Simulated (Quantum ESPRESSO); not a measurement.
Output of a Quantum ESPRESSO run (abridged):

```
     Message from routine setup:
     using ibrav=0 with symmetry is DISCOURAGED, use correct ibrav instead
     G-vector sticks info
     --------------------
     sticks:   dense  smooth     PW     G-vecs:    dense   smooth      PW
     Sum         889     439    151                17573     6231    1139

     bravais-lattice index     =            0
     lattice parameter (alat)  =       6.3681  a.u.
     unit-cell volume          =     182.6021 (a.u.)^3
     number of atoms/cell      =            2
     number of atomic types    =            2
     number of electrons       =         8.00
     number of Kohn-Sham states=            8
     kinetic-energy cutoff     =      40.0000  Ry
     charge density cutoff     =     320.0000  Ry
     scf convergence threshold =      1.0E-10
     mixing beta               =       0.4000
     number of iterations used =            8  plain     mixing
     Exchange-correlation= PBE
                           (   1   4   3   4   0   0   0)

     crystal axes: (cart. coord. in units of alat)
               a(1) = (   0.000000   0.707107   0.707107 )
               a(2) = (   0.707107   0.000000   0.707107 )
               a(3) = (   0.707107   0.707107   0.000000 )

     reciprocal axes: (cart. coord. in units 2 pi/alat)
               b(1) = ( -0.707107  0.707107  0.707107 )
               b(2) = (  0.707107 -0.707107  0.707107 )
               b(3) = (  0.707107  0.707107 -0.707107 )

     ./b_pbe_v1.4.uspp.F.UPF
     Pseudo is Ultrasoft + core correction, Zval =  3.0
     Using radial grid of  781 points,  4 beta functions with:
     Q(r) pseudized with  8 coefficients,  rinner =    1.100   1.100   1.100

     ./As.pbe-n-rrkjus_psl.0.2.UPF
     Pseudo is Ultrasoft + core correction, Zval =  5.0
     Using radial grid of 1209 points,  4 beta functions with:
     Q(r) pseudized with 0 coefficients

     atomic species   valence    mass     pseudopotential
     B                 3.00    10.81000     B ( 1.00)
     As                5.00    74.92160     As( 1.00)

      6 Sym. Ops. (no inversion) found

   Cartesian axes

     site n.     atom                  positions (alat units)
         1        B      tau(   1) = (   0.0085659   0.0085659   0.0085659  )
         2        As     tau(   2) = (   0.3535534   0.3535534   0.3535534  )

   Crystallographic axes

     site n.     atom                  positions (cryst. coord.)
         1        B      tau(   1) = (  0.0060570  0.0060570  0.0060570  )
         2        As     tau(   2) = (  0.2500000  0.2500000  0.2500000  )

     number of k points=    85  Fermi-Dirac smearing, width (Ry)=  0.0015
                       cart. coord. in units 2pi/alat
        k(    1) = (   0.0000000   0.0000000   0.0000000), wk =   0.0027435
        k(    2) = (   0.0785674   0.0785674  -0.0785674), wk =   0.0164609
        k(    3) = (   0.1571348   0.1571348  -0.1571348), wk =   0.0164609
   [... 82 lines left out ...]

     Dense  grid:    17573 G-vectors     FFT dimensions: (  40,  40,  40)

     Smooth grid:     6231 G-vectors     FFT dimensions: (  25,  25,  25)

     Initial potential from superposition of free atoms

     starting charge       7.9995, renormalised to       8.0000

     Self-consistent Calculation

     iteration #  1     ecut=    40.00 Ry     beta= 0.40
     Davidson diagonalization with overlap

---- Real-time Memory Report at c_bands before calling an iterative solver
            59 MiB given to the printing process from OS
            28 MiB allocation reported by mallinfo(arena+hblkhd)
------------------
     ethr =  1.00E-02,  avg # of iterations =  3.1

     total energy              =     -24.57439583 Ry
     estimated scf accuracy    <       0.15350472 Ry

     iteration #  2     ecut=    40.00 Ry     beta= 0.40
     Davidson diagonalization with overlap

---- Real-time Memory Report at c_bands before calling an iterative solver
            71 MiB given to the printing process from OS
            37 MiB allocation reported by mallinfo(arena+hblkhd)
------------------
     ethr =  1.92E-03,  avg # of iterations =  1.1

     total energy              =     -24.59180517 Ry
     estimated scf accuracy    <       0.01241693 Ry

     iteration #  3     ecut=    40.00 Ry     beta= 0.40
     Davidson diagonalization with overlap

---- Real-time Memory Report at c_bands before calling an iterative solver
            71 MiB given to the printing process from OS
            38 MiB allocation reported by mallinfo(arena+hblkhd)
------------------
     ethr =  1.55E-04,  avg # of iterations =  2.2

     total energy              =     -24.59183324 Ry
     estimated scf accuracy    <       0.00279012 Ry

   [... 3 blocks of this kind left out ...]

     iteration #  7     ecut=    40.00 Ry     beta= 0.40
     Davidson diagonalization with overlap

---- Real-time Memory Report at c_bands before calling an iterative solver
            71 MiB given to the printing process from OS
            39 MiB allocation reported by mallinfo(arena+hblkhd)
------------------
     ethr =  4.77E-10,  avg # of iterations =  2.8

     total energy              =     -24.59200101 Ry
     estimated scf accuracy    <       0.00000001 Ry

     iteration #  8     ecut=    40.00 Ry     beta= 0.40
     Davidson diagonalization with overlap

---- Real-time Memory Report at c_bands before calling an iterative solver
            71 MiB given to the printing process from OS
            39 MiB allocation reported by mallinfo(arena+hblkhd)
------------------
     ethr =  1.56E-10,  avg # of iterations =  1.5

     End of self-consistent calculation

          k = 0.0000 0.0000 0.0000 (   749 PWs)   bands (ev):

    -6.7133   8.3298   8.9482   8.9482  11.8881  11.8881  12.3757  13.6298

     occupation numbers
     1.0000   1.0000   1.0000   1.0000   0.0000   0.0000   0.0000   0.0000

          k = 0.0786 0.0786-0.0786 (   785 PWs)   bands (ev):

    -6.5103   7.1450   8.1092   8.5746  12.1241  12.3523  12.8198  14.6713

     occupation numbers
     1.0000   1.0000   1.0000   1.0000   0.0000   0.0000   0.0000   0.0000

   [... 83 blocks of this kind left out ...]

     the Fermi energy is     9.4064 ev

!    total energy              =     -24.59200101 Ry
     estimated scf accuracy    <          5.9E-11 Ry
     smearing contrib. (-TS)   =      -0.00000000 Ry
     internal energy E=F+TS    =     -24.59200101 Ry

     The total energy is F=E-TS. E is the sum of the following terms:
     one-electron contribution =       6.39512618 Ry
     hartree contribution      =       1.22935839 Ry
     xc contribution           =     -12.23893651 Ry
     ewald contribution        =     -19.97754908 Ry

     convergence has been achieved in   8 iterations

     Forces acting on atoms (cartesian axes, Ry/au):

     atom    1 type  1   force =    -0.02095058   -0.02095058   -0.02095058
     atom    2 type  2   force =     0.02095058    0.02095058    0.02095058

     Total force =     0.051318     Total SCF correction =     0.000002

          total   stress  (Ry/bohr**3)                   (kbar)     P=       47.15
   0.00032052   0.00010145   0.00010145           47.15       14.92       14.92
   0.00010145   0.00032052   0.00010145           14.92       47.15       14.92
   0.00010145   0.00010145   0.00032052           14.92       14.92       47.15

   JOB DONE.
```

Reconstruct the input of this run.

Other spellings and defaults could give the same log, and not every line can be read from it. The input that was run (DFT, PBE, plane waves, SSSP 1.1.2 efficiency (PBE) pseudopotentials):

```fortran
&control
  calculation = 'scf'
  prefix = 'pwscf'
  outdir = './tmp'
  pseudo_dir = './'
  verbosity = 'high'
  tprnfor = .true.
  tstress = .true.
/
&system
  ibrav = 0
  nat = 2
  ntyp = 2
  ecutwfc = 40
  ecutrho = 320
  occupations = 'smearing'
  smearing = 'fermi-dirac'
  degauss = 0.00147
/
&electrons
  conv_thr = 1.0d-10
  mixing_beta = 0.4
/
ATOMIC_SPECIES
B     10.8100  b_pbe_v1.4.uspp.F.UPF
As    74.9216  As.pbe-n-rrkjus_psl.0.2.UPF
ATOMIC_POSITIONS angstrom
B     0.0288656026    0.0288656026    0.0288656026
As    1.1914150000    1.1914150000    1.1914150000
K_POINTS automatic
9 9 9  0 0 0
CELL_PARAMETERS angstrom
   0.0000000000     2.3828300000     2.3828300000
   2.3828300000     0.0000000000     2.3828300000
   2.3828300000     2.3828300000     0.0000000000
```

The starting cell has typed, rounded lattice constants, without a prior relaxation at this level. Its lattice was rescaled by up to half a per cent. One atom was moved a little off its site on purpose. With a pressure of about 5 GPa the cell is away from its equilibrium volume at this level.
